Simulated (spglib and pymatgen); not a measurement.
Simulated powder pattern, Cu Kα1, λ = 1.54056 Å (kinematic, ideal powder, no thermal factors, no anomalous dispersion; the 14 strongest lines at most, above 1 %, up to 2θ = 90°):

| 2θ (°) | I/Imax (%) |
|---|---|
| 21.60 | 23 |
| 25.02 | 20 |
| 32.22 | 21 |
| 39.13 | 99 |
| 39.76 | 73 |
| 41.22 | 100 |
| 44.02 | 80 |
| 47.42 | 59 |
| 65.65 | 22 |
| 67.43 | 47 |
| 71.18 | 21 |
| 77.08 | 15 |
| 81.22 | 57 |
| 82.18 | 14 |

**Question.** To which candidate does the pattern belong?
(A) TiBr4, P2₁/c (No. 14), a = 10.4442 Å, b = 7.0065 Å, c = 10.4711 Å, α = γ = 90.00°, β = 101.77°
(B) TiPt3, P-3m1 (No. 164), a = b = 5.5511 Å, c = 15.8569 Å, α = β = 90.00°, γ = 120.00°
(C) TiCl4, P2₁/c (No. 14), a = 9.8790 Å, b = 6.6060 Å, c = 9.8682 Å, α = γ = 90.00°, β = 102.07°
(D) Ge3Pt2, Pnma (No. 62), a = 16.3836 Å, b = 3.4687 Å, c = 6.2048 Å, α = β = γ = 90.00°

**Answer.** B, TiPt3, P-3m1 (No. 164), a = b = 5.5511 Å, c = 15.8569 Å, α = β = 90.00°, γ = 120.00°

Other candidates: TiCl4, DFT-relaxed, Materials Project mp-30092; TiBr4, DFT-relaxed, Materials Project mp-27634; Ge3Pt2, DFT-relaxed, Materials Project mp-542587.

The structure is the DFT-relaxed one (GGA, GGA+U or r2SCAN) of Materials Project entry mp-569708. Analysis: spglib and pymatgen, 0.01 Å.
